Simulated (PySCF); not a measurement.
Gas-phase reaction: ZrCl₃OH + HOCl ⇌ ZrCl₂(OH)₂ + 2 Cl

Computed with PySCF and rigid-rotor harmonic-oscillator thermochemistry at 1 bar. † marks an energy on the PBE0/def2-TZVP geometry and frequencies. MP2 and CCSD(T) freeze the core. Open shells (unrestricted): Cl (multiplicity 2, electronic degeneracy 6); the rest are closed-shell singlets. Spin-orbit splitting is ignored; it lowers the true energy and changes the entropy of Cl. B3LYP is the form with VWN-RPA correlation. Zr: scalar-relativistic def2 core potential, no spin-orbit coupling. ZrCl₃OH, ZrCl₂(OH)₂: computed as isolated molecules; such fragments, hydroxides, amides, oligomers or adducts are transient or little studied in the gas. MP2 isn't extrapolated to the basis-set limit; its ΔH°(298 K) is 132.2 kJ in def2-SVP and 192.6 kJ in def2-TZVPP. CCSD(T) isn't extrapolated to the basis-set limit; its ΔH°(298 K) is 125.2 kJ in def2-SVP and 173.8 kJ in def2-TZVPP. The harmonic model lacks anharmonicity and excited electronic states, which grow with temperature; levels with a mode under 35 cm⁻¹ are left out. Soft modes under 120 cm⁻¹ make the harmonic entropy rough for ZrCl₃OH, ZrCl₂(OH)₂.

```json
[
 {"level": "B3LYP/def2-TZVP†", "ΔE electronic, kJ": "180", "ΔH°(298 K), kJ": "178", "ΔS°(298 K), J/K": "109", "ΔG°(600 K), kJ": "111"},
 {"level": "CCSD(T)/def2-TZVPP†", "ΔE electronic, kJ": "176", "ΔH°(298 K), kJ": "174", "ΔS°(298 K), J/K": "109", "ΔG°(600 K), kJ": "107"},
 {"level": "HF/def2-TZVP†", "ΔE electronic, kJ": "26", "ΔH°(298 K), kJ": "24", "ΔS°(298 K), J/K": "109", "ΔG°(600 K), kJ": "-43"},
 {"level": "MP2/def2-TZVPP†", "ΔE electronic, kJ": "195", "ΔH°(298 K), kJ": "193", "ΔS°(298 K), J/K": "109", "ΔG°(600 K), kJ": "126"},
 {"level": "PBE/def2-TZVP†", "ΔE electronic, kJ": "229", "ΔH°(298 K), kJ": "227", "ΔS°(298 K), J/K": "109", "ΔG°(600 K), kJ": "159"},
 {"level": "PBE0/def2-QZVP†", "ΔE electronic, kJ": "203", "ΔH°(298 K), kJ": "201", "ΔS°(298 K), J/K": "109", "ΔG°(600 K), kJ": "134"},
 {"level": "PBE0/def2-SVP†", "ΔE electronic, kJ": "178", "ΔH°(298 K), kJ": "176", "ΔS°(298 K), J/K": "109", "ΔG°(600 K), kJ": "109"},
 {"level": "ωB97X-V/def2-TZVP†", "ΔE electronic, kJ": "195", "ΔH°(298 K), kJ": "193", "ΔS°(298 K), J/K": "109", "ΔG°(600 K), kJ": "126"}
]
```
ΔH° is lowest at HF/def2-TZVP† and highest at PBE/def2-TZVP†. No reference value is set beside these.
